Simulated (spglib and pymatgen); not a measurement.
## CuSnF6: a form to analyse

A powder of CuSnF₆ is trigonal.

Simulated powder pattern, Cu Kα, λ = 1.54184 Å (kinematic, ideal powder, no thermal factors, no anomalous dispersion; the 18 strongest lines at most, above 1 %, up to 2θ = 90°):

| 2θ (°) | I/Imax (%) |
|---|---|
| 20.85 | 7.9 |
| 23.70 | 100 |
| 32.83 | 30 |
| 34.68 | 15 |
| 40.02 | 13 |
| 42.44 | 11 |
| 48.50 | 17 |
| 53.40 | 28 |
| 55.92 | 15 |
| 57.40 | 5.9 |
| 60.99 | 11 |
| 62.16 | 11 |
| 68.83 | 5.4 |
| 71.78 | 4.0 |
| 78.17 | 7.3 |
| 79.43 | 5.1 |
| 82.55 | 3.3 |
| 86.38 | 5.5 |

**Question.** Index the lines and give the lattice centring and cell parameters.

**Answer.** Centring R, a = 5.173 Å, b = 5.173 Å, c = 13.756 Å, α = 90.00°, β = 90.00°, γ = 120.00°. Lines: 20.85° (1 0 -1 1), 23.70° (0 1 -1 2), 32.83° (1 0 -1 4), 34.68° (1 1 -2 0), 40.02° (2 -1 -1 3)+(1 1 -2 3), 42.44° (2 0 -2 2), 48.50° (0 2 -2 4), 53.40° (2 -1 -1 6)+(1 1 -2 6), 55.92° (3 -2 -1 2)+(1 2 -3 2), 57.40° (0 1 -1 8), 60.99° (3 -1 -2 4)+(2 1 -3 4), 62.16° (3 0 -3 0), 68.83° (2 0 -2 8), 71.78° (1 0 -1 10), 78.17° (4 -1 -3 2)+(3 1 -4 2), 79.43° (1 2 -3 8)+(3 -2 -1 8), 82.55° (1 3 -4 4)+(4 -3 -1 4), 86.38° (2 2 -4 6)+(4 -2 -2 6). The structure behind the pattern has space group R-3, hexagonal axes (No. 148); the lines alone need not fix it.

Structure: Materials Project mp-13906, relaxed with DFT. Worked out with spglib and pymatgen to 0.01 Å.
